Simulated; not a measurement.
Input (CCSDT(Q)/cc-pVDZ):

Input for the program:
```yaml
crystal:
  periodic: [false, false, false]
  atoms:
    - {symbol: C, position_ang: [-0.05708268, 0.68111104, 0.00948209]}
    - {symbol: C, position_ang: [-0.04523983, -0.83840280, -0.01842445]}
    - {symbol: O, position_ang: [0.96314195, 1.39992048, 0.08265507]}
    - {symbol: H, position_ang: [-1.01167625, 1.20910978, -0.03638771]}
    - {symbol: O, position_ang: [-1.10523306, -1.38123355, -0.09061027]}
    - {symbol: H, position_ang: [0.93367193, -1.34600616, 0.02925089]}
    - {symbol: H, position_ang: [1.82866830, 0.93115153, 0.12443260]}
basis:
  gaussian:
    orbitals: cc-pVDZ
total_charge: 1
magnetization: {spin_polarized: false}
correlation: {method: ccsdt_q, electrons: outside_noble_gas}
```

Output:

```
Functional definition: HF
integrals: 0.07 GiB planned
1321 factors; integrals over basis functions are off by at most 1.7e-7 eV
mean field: 0.22 GiB planned
mean field evaluation 1: about -6168.6415 eV, gradient 5.2e1 eV
mean field evaluation 2: about -6168.6449 eV, gradient 5.2e1 eV
mean field evaluation 4: about -6173.8903 eV, gradient 4.2e0 eV
mean field evaluation 8: about -6173.9777 eV, gradient 4.5e-1 eV
mean field evaluation 16: about -6173.8852 eV, gradient 4.2e0 eV
mean field -6173.97887959 eV, -226.8895389519 hartree, gradient 1.8e-6 eV, S^2 0.000000; 0 other end points of the search recorded, 0 dependent functions left out; unrestricted orbitals would lower it
4 core orbitals not correlated
reference -6173.97887959 eV, -226.8895389519 hartree; 11, 11 occupied and 56, 56 virtual orbitals, 1321 factors
second order -16.54978803 eV of doubles, -0.00000000 eV of singles
coupled cluster: 1.89 GiB planned
cycle   1  -16.56858792 eV  change   -1.9e-2 eV  update   1.3e-1
cycle   2  -17.35306385 eV  change   -7.8e-1 eV  update   6.8e-2
cycle   3  -17.88189347 eV  change   -5.3e-1 eV  update   3.1e-2
cycle   4  -17.85240863 eV  change    2.9e-2 eV  update   1.1e-2
cycle   5  -17.81997706 eV  change    3.2e-2 eV  update   5.9e-3
cycle   6  -17.82571453 eV  change   -5.7e-3 eV  update   3.1e-3
cycle   7  -17.82987856 eV  change   -4.2e-3 eV  update   1.0e-3
cycle   8  -17.83063248 eV  change   -7.5e-4 eV  update   6.6e-4
cycle   9  -17.82973499 eV  change    9.0e-4 eV  update   3.0e-4
cycle  10  -17.83003845 eV  change   -3.0e-4 eV  update   1.8e-4
cycle  11  -17.82962642 eV  change    4.1e-4 eV  update   1.0e-4
cycle  12  -17.82956237 eV  change    6.4e-5 eV  update   5.4e-5
cycle  13  -17.82965265 eV  change   -9.0e-5 eV  update   2.9e-5
cycle  14  -17.82965198 eV  change    6.7e-7 eV  update   1.6e-5
cycle  15  -17.82963332 eV  change    1.9e-5 eV  update   9.1e-6
cycle  16  -17.82963587 eV  change   -2.5e-6 eV  update   5.7e-6
cycle  17  -17.82963572 eV  change    1.5e-7 eV  update   2.8e-6
cycle  18  -17.82963330 eV  change    2.4e-6 eV  update   1.5e-6
coupled cluster: 1.89 GiB planned
perturbative correction -0.05945685 eV, -0.0021849988 hartree
Total energy: -6191.86796974 eV, -227.5469508891 hartree
```

A triplet may lie lower; no result for it is given here.
